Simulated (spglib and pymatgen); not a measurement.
Sr2Fe2S2OF2: a form to analyse

```
Sr2Fe2S2OF2
1.0
   -2.04784     2.04784     9.11090
    2.04784    -2.04784     9.11090
    2.04784     2.04784    -9.11090
Sr Fe S O F
2 2 2 1 2
Direct
  0.32832   0.32832   0.00000
  0.67168   0.67168   0.00000
  0.50000   0.00000   0.50000
  0.00000   0.50000   0.50000
  0.09459   0.09459   0.00000
  0.90541   0.90541   0.00000
  0.50000   0.50000   0.00000
  0.25000   0.75000   0.50000
  0.75000   0.25000   0.50000
```

Question: Give the reciprocal lattice vectors (with 2π) and the volume of the Brillouin zone.

Answer: rows in 1/Å:
```
0.0000  1.5341  0.3448
1.5341  0.0000  0.3448
1.5341  1.5341  0.0000
```

Zone volume 1.623 Å⁻³.

Question: How many irreducible k-points remain of a Γ-centred 16×16×16 mesh, with time reversal?

Answer: 349 of 4096.

Structure: Materials Project mp-549237, relaxed with DFT. Analysis: spglib and pymatgen, 0.01 Å.
